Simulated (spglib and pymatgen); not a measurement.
**NdNiRu: a form to analyse**

```
CELL_PARAMETERS angstrom
     -2.51955     2.64561     3.87305
      2.51955    -2.64561     3.87305
      2.51955     2.64561    -3.87305
ATOMIC_POSITIONS crystal
  Nd 0.87131 0.12131 0.75000
  Nd 0.12869 0.87869 0.25000
  Ni 0.00000 0.50000 0.50000
  Ni 0.50000 0.50000 0.00000
  Ru 0.50000 0.50000 0.50000
  Ru 0.50000 0.00000 0.00000
```

Question: Compute the reciprocal basis b1, b2, b3 (a_i·b_j = 2π δ_ij).

Answer: rows in 1/Å:
```
0.0000  1.1875  0.8111
1.2469  0.0000  0.8111
1.2469  1.1875  0.0000
```

Zone volume 2.402 Å⁻³.

Question: Reduce the Γ-centred 6×6×6 Monkhorst–Pack mesh by symmetry and time reversal: how many points are left?

Answer: 46 of 216.

Question: Give a standard band path and its points in this reciprocal basis.

Answer: This is not unique; one that fits is the path of Hinuma et al. (seekpath, lattice type oI1): Γ–X, X–F_2, Σ_0–Γ, Γ–Y_0, U_0–X, Γ–R, R–W, W–S, S–Γ, Γ–T, T–W.

```csv
point,k1,k2,k3
Γ,0.0000,0.0000,0.0000
X,0.5000,0.5000,-0.5000
F_2,0.3558,0.6442,-0.3558
Σ_0,-0.3558,0.3558,0.3558
Y_0,0.3667,-0.3667,0.3667
U_0,0.6333,0.3667,-0.3667
R,0.0000,0.5000,0.0000
W,0.2500,0.2500,0.2500
S,0.5000,0.0000,0.0000
T,0.0000,0.0000,0.5000
```

The structure is the DFT-relaxed one (GGA, GGA+U or r2SCAN) of Materials Project entry mp-1220082. Worked out with spglib and pymatgen to 0.01 Å.
